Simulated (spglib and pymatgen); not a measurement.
Data:

```yaml
crystal:
  lattice:
    - [4.30958, 0.00000, 0.00000]
    - [0.00000, 4.30958, 0.00000]
    - [0.00000, 0.00000, 9.89164]
  atoms:
    - { symbol: Pr, position: [0.00000, 0.50000, 0.25405] }
    - { symbol: Pr, position: [0.50000, 0.00000, 0.74595] }
    - { symbol: As, position: [0.00000, 0.00000, 0.50000] }
    - { symbol: As, position: [0.50000, 0.50000, 0.50000] }
    - { symbol: As, position: [0.00000, 0.50000, 0.86460] }
    - { symbol: As, position: [0.50000, 0.00000, 0.13540] }
    - { symbol: Rh, position: [0.00000, 0.00000, 0.00000] }
    - { symbol: Rh, position: [0.50000, 0.50000, 0.00000] }
    - { symbol: Rh, position: [0.00000, 0.50000, 0.61719] }
    - { symbol: Rh, position: [0.50000, 0.00000, 0.38281] }
```

Question: What is the symmetry of this crystal? Give space group, standard cell and sites.

Answer: Tetragonal, point group 4/mmm, Pearson symbol tP10; the primitive cell holds 10 atoms. Sites, in one of the equivalent choices of origin:

Space group P4/nmm, origin choice 1 (No. 129); a = b = 4.310 Å, c = 9.892 Å, α = β = γ = 90.00°

| atom | site | symmetry | x | y | z |
|---|---|---|---|---|---|
| Pr | 2c | 4mm | 0.0000 | 0.5000 | 0.2540 |
| As | 2b | -4m2 | 0.5000 | 0.5000 | 0.5000 |
| As | 2c | 4mm | 0.5000 | 0.0000 | 0.1354 |
| Rh | 2a | -4m2 | 0.0000 | 0.0000 | 0.0000 |
| Rh | 2c | 4mm | 0.5000 | 0.0000 | 0.3828 |

Structure: Materials Project mp-1080773, relaxed with DFT. (spglib and pymatgen; tolerance 0.01 Å.)
